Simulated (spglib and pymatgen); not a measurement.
## DyGe2Ir in Immm

Space group Immm (No. 71); a = 4.2542 Å, b = 8.8326 Å, c = 16.0515 Å, α = β = γ = 90.00°

```csv
atom,site,symmetry,x,y,z
Dy,4g,m2m,0.0000,0.2617,0.0000
Dy,4j,mm2,0.0000,0.5000,0.2055
Ge,4j,mm2,0.5000,0.0000,0.0772
Ge,4i,mm2,0.0000,0.0000,0.4233
Ge,8l,m..,0.0000,0.1533,0.2012
Ir,8l,m..,0.0000,0.2514,0.3547
```

All Ge atoms are moved by 0.15 Å along [001], the rest is kept.

Task: Which space group has the crystal after this change?

Result: Orthorhombic, point group mm2 (order 4, from 8), Pearson symbol oI32. Sites in one of the equivalent settings:

Space group Imm2 (No. 44); a = 4.2542 Å, b = 8.8326 Å, c = 16.0515 Å, α = 90.00°, β = 90.00°, γ = 90.00°

```tsv
atom	site	symmetry	x	y	z
Dy	4d	m..	0.0000	0.2617	0.0000
Dy	2b	mm2	0.5000	0.0000	0.2945
Dy	2b	mm2	0.0000	0.5000	0.2055
Ge	2b	mm2	0.0000	0.5000	0.4321
Ge	2b	mm2	0.5000	0.0000	0.0865
Ge	2a	mm2	0.0000	0.0000	0.4326
Ge	2a	mm2	0.0000	0.0000	0.5861
Ge	4d	m..	0.0000	0.1533	0.2105
Ge	4d	m..	0.0000	0.1533	0.8082
Ir	4d	m..	0.0000	0.2514	0.3547
Ir	4d	m..	0.5000	0.2486	0.1453
```

The structure is the DFT-relaxed one (GGA, GGA+U or r2SCAN) of Materials Project entry mp-1188410. Worked out with spglib and pymatgen to 0.01 Å.
